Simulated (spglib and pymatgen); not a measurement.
Mn3B4W: monoclinic, a = 4.2858 Å, b = 2.9977 Å, c = 5.6513 Å, α = 90.00°, β = 90.34°, γ = 90.00°.

Q: Give the spacings of the planes (3 -1 -2) and (-2 1 1) and the angle between them.

A: d(3 -1 -2) = 1.176 Å, d(-2 1 1) = 1.668 Å, angle between normals 168.0°; both lie in the zone [111].

Q: Give the spacings of the planes (1 2 -2) and (-1 0 2) and the angle between them.

A: d(1 2 -2) = 1.266 Å, d(-1 0 2) = 2.365 Å, angle between normals 122.4°; both lie in the zone [201].

Q: Compute d for (-1 1 2) and (023) and their interplanar angle.

A: d(-1 1 2) = 1.857 Å, d(023) = 1.173 Å, angle between normals 26.8°; both lie in the zone [-1 3 -2].

Coordinates from mp-1221797 of the Materials Project (computed, not measured). (spglib and pymatgen; tolerance 0.01 Å.)
